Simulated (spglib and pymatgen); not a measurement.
# CeDyFe4 structure problem

Consider the following.

```cif
data_CeDyFe4
_chemical_formula_sum 'Ce1 Dy1 Fe4'
_space_group_name_H-M_alt 'P 1'
_space_group_IT_number 1
_cell_length_a 5.18673
_cell_length_b 5.18673
_cell_length_c 5.18673
_cell_angle_alpha 60.000
_cell_angle_beta 60.000
_cell_angle_gamma 60.000
loop_
_space_group_symop_operation_xyz
  'x, y, z'
loop_
_atom_site_label
_atom_site_type_symbol
_atom_site_fract_x
_atom_site_fract_y
_atom_site_fract_z
_atom_site_occupancy
Ce1 Ce 0.75000 0.75000 0.75000 1
Dy1 Dy 0.00000 0.00000 0.00000 1
Fe1 Fe 0.37524 0.37524 0.37524 1
Fe2 Fe 0.87428 0.37524 0.37524 1
Fe3 Fe 0.37524 0.87428 0.37524 1
Fe4 Fe 0.37524 0.37524 0.87428 1
```

Q: What is the symmetry of this crystal? Give space group, standard cell and sites.

A: Cubic, point group -43m, Pearson symbol cF24; the primitive cell holds 6 atoms. Sites, in one of the equivalent choices of origin:

Space group F-43m (No. 216); a = b = c = 7.3351 Å, α = β = γ = 90.00°

```json
[
 {"atom": "Ce", "site": "4c", "symmetry": "-43m", "x": "0.2500", "y": "0.2500", "z": "0.2500"},
 {"atom": "Dy", "site": "4a", "symmetry": "-43m", "x": "0.0000", "y": "0.0000", "z": "0.0000"},
 {"atom": "Fe", "site": "16e", "symmetry": ".3m", "x": "0.6248", "y": "0.6248", "z": "0.6248"}
]
```

Coordinates from mp-1226639 of the Materials Project (computed, not measured). By spglib and pymatgen, symprec 0.01 Å.
